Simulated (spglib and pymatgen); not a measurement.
**EuMgAg: one structure**

```yaml
crystal:
  lattice:
    - [7.65597, 0.00000, 0.00000]
    - [0.00000, 4.64989, 0.00000]
    - [0.00000, 0.00000, 8.80720]
  atoms:
    - { symbol: Eu, position: [0.53373, 0.25000, 0.82272] }
    - { symbol: Eu, position: [0.46627, 0.75000, 0.17728] }
    - { symbol: Eu, position: [0.96627, 0.75000, 0.32272] }
    - { symbol: Eu, position: [0.03373, 0.25000, 0.67728] }
    - { symbol: Mg, position: [0.63659, 0.25000, 0.44022] }
    - { symbol: Mg, position: [0.36341, 0.75000, 0.55978] }
    - { symbol: Mg, position: [0.86341, 0.75000, 0.94022] }
    - { symbol: Mg, position: [0.13659, 0.25000, 0.05978] }
    - { symbol: Ag, position: [0.77121, 0.25000, 0.12430] }
    - { symbol: Ag, position: [0.22879, 0.75000, 0.87570] }
    - { symbol: Ag, position: [0.72879, 0.75000, 0.62430] }
    - { symbol: Ag, position: [0.27121, 0.25000, 0.37570] }
```

Q: Write the same structure as an XYZ file.

A: 
```xyz
12
Lattice="7.6560 0.0000 0.0000 0.0000 4.6499 0.0000 0.0000 0.0000 8.8072" Properties=species:S:1:pos:R:3 pbc="T T T"
Eu     4.0862     1.1625     7.2459
Eu     3.5697     3.4874     1.5613
Eu     7.3977     3.4874     2.8423
Eu     0.2582     1.1625     5.9649
Mg     4.8737     1.1625     3.8771
Mg     2.7823     3.4874     4.9301
Mg     6.6102     3.4874     8.2807
Mg     1.0457     1.1625     0.5265
Ag     5.9044     1.1625     1.0947
Ag     1.7516     3.4874     7.7125
Ag     5.5796     3.4874     5.4983
Ag     2.0764     1.1625     3.3089
```

Coordinates from mp-1212683 of the Materials Project (computed, not measured). By spglib and pymatgen, symprec 0.01 Å.
